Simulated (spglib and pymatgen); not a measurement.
```cif
data_Fe2K2Mo4O16
_chemical_formula_sum 'K2 Fe2 Mo4 O16'
_space_group_name_H-M_alt 'P-3c1'
_space_group_IT_number 165
_space_group_name_Hall '-P 3 2"c'
_cell_length_a 5.75845
_cell_length_b 5.75845
_cell_length_c 14.81568
_cell_angle_alpha 90.000
_cell_angle_beta 90.000
_cell_angle_gamma 120.000
loop_
_atom_site_label
_atom_site_type_symbol
_atom_site_symmetry_multiplicity
_atom_site_Wyckoff_symbol
_atom_site_fract_x
_atom_site_fract_y
_atom_site_fract_z
_atom_site_occupancy
K1 K 2 a 0.00000 0.00000 0.25000 1
Fe1 Fe 2 b 0.00000 0.00000 0.00000 1
Mo1 Mo 4 d 0.33333 0.66667 0.11830 1
O1 O 4 d 0.33333 0.66667 0.23640 1
O2 O 12 g 0.13410 0.32220 0.08120 1
```

### Question
Decompose the zone-centre vibrations into irreducible representations and say which are IR or Raman active.

### Answer
Point group -3m, 24 atoms in the primitive cell, 72 modes. Γ = 5A1g + 6A2g + 11Eg + 6A1u + 7A2u + 13Eu. Acoustic: A2u + Eu. IR active: 6A2u + 12Eu. Raman active: 5A1g + 11Eg. Silent: 6A2g + 6A1u. (Labels as in phonopy's character tables, standard setting.)

### Question
State what symmetry allows for the dielectric, piezoelectric and elastic tensors.

### Answer
- Point group: -3m
- Centre of inversion: yes
- Chiral (Sohncke) group: no
- Spontaneous polarisation: forbidden
- Dielectric tensor: 2 independent; non-zero ε11, ε22, ε33
- Piezoelectric tensor: all zero
- Elastic tensor: 6 independent; non-zero C11, C12, C13, C14, C22, C23, C24, C33, C44, C55, C56, C66

(Cartesian frame: a along x, b in the xy plane; Voigt indices.)

The structure is the DFT-relaxed one (GGA, GGA+U or r2SCAN) of Materials Project entry mp-554148. (spglib and pymatgen; tolerance 0.01 Å.)
